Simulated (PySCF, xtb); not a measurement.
FSi, SMILES F[Si] (connectivity only; charge and spin as stated), charge +1, multiplicity 1.

GFN2-xTB (xtb) at its own geometry gives an orbital gap of 4.49 eV.

Coordinates come from a B3LYP-D3(BJ)/def2-TZVPD optimisation.

### Question
What does PySCF with HF/def2-TZVPD give? (The exact figures need the calculation; the answer reports its results.)

### Answer
gap 14.16 eV (levels -20.64 and -6.48 eV).
